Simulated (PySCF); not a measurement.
BHN, SMILES [B]=N (connectivity only; charge and spin as stated), charge +1, multiplicity 1.

Geometry optimised at ωB97X-D3(BJ)/def2-TZVPD. The spin state was assumed, not searched. The isomer is the one that the SMILES or the coordinates give; other isomers of the formula were not compared.

Level of theory: TDDFT-M06-2X/def2-TZVPD run with PySCF.

Vertical excitations; the highest root listed may be one member of a degenerate set. The molecule is in vacuum. State labels are in the subgroup C2v.

```json
[
 {"state": "S1", "symmetry": "B2", "energy (eV)": "0.28", "λ (nm)": "4497", "f": "0.000", "main pairs": "HOMO→LUMO (degenerate set)"},
 {"state": "S2", "symmetry": "B1", "energy (eV)": "0.28", "λ (nm)": "4497", "f": "0.000", "main pairs": "HOMO−1→LUMO (degenerate set)"},
 {"state": "S3", "symmetry": "A2", "energy (eV)": "6.68", "λ (nm)": "186", "f": "0.000", "main pairs": "HOMO→LUMO+1 49 %, HOMO−1→LUMO+2 49 %"},
 {"state": "S4", "symmetry": "A1", "energy (eV)": "7.45", "λ (nm)": "166", "f": "0.006", "main pairs": "HOMO−2→LUMO 94 %"},
 {"state": "S5", "symmetry": "A1", "energy (eV)": "7.61", "λ (nm)": "163", "f": "0.000", "main pairs": "HOMO→LUMO+2, HOMO−1→LUMO+1 (degenerate set)"},
 {"state": "S6", "symmetry": "A2", "energy (eV)": "7.61", "λ (nm)": "163", "f": "0.000", "main pairs": "HOMO−1→LUMO+2, HOMO→LUMO+1 (degenerate set)"},
 {"state": "S7", "symmetry": "B2", "energy (eV)": "11.65", "λ (nm)": "106", "f": "0.066", "main pairs": "HOMO→LUMO+3, HOMO→LUMO+4 (degenerate set)"},
 {"state": "S8", "symmetry": "B1", "energy (eV)": "11.65", "λ (nm)": "106", "f": "0.066", "main pairs": "HOMO−1→LUMO+3, HOMO−1→LUMO+4 (degenerate set)"},
 {"state": "S9", "symmetry": "A1", "energy (eV)": "11.82", "λ (nm)": "105", "f": "0.835", "main pairs": "HOMO−1→LUMO+1 46 %, HOMO→LUMO+2 46 %"},
 {"state": "S10", "symmetry": "B1", "energy (eV)": "12.49", "λ (nm)": "99", "f": "0.041", "main pairs": "HOMO−1→LUMO+4 44 %, HOMO−1→LUMO+5 31 %, HOMO−1→LUMO+3 20 %"},
 {"state": "T1", "symmetry": "A1", "energy (eV)": "5.88", "λ (nm)": "211", "f": "0", "main pairs": "HOMO−1→LUMO+1 41 %, HOMO→LUMO+2 41 %, HOMO−2→LUMO 11 %"},
 {"state": "T2", "symmetry": "A1", "energy (eV)": "6.72", "λ (nm)": "184", "f": "0", "main pairs": "HOMO→LUMO+2, HOMO−1→LUMO+1 (degenerate set)"},
 {"state": "T3", "symmetry": "A2", "energy (eV)": "6.72", "λ (nm)": "184", "f": "0", "main pairs": "HOMO−1→LUMO+2, HOMO→LUMO+1 (degenerate set)"},
 {"state": "T4", "symmetry": "A2", "energy (eV)": "6.82", "λ (nm)": "182", "f": "0", "main pairs": "HOMO→LUMO+1 48 %, HOMO−1→LUMO+2 48 %"}
]
```
Triplets are in the Tamm–Dancoff approximation, which puts them higher than full response would, so one can lie above its singlet here.
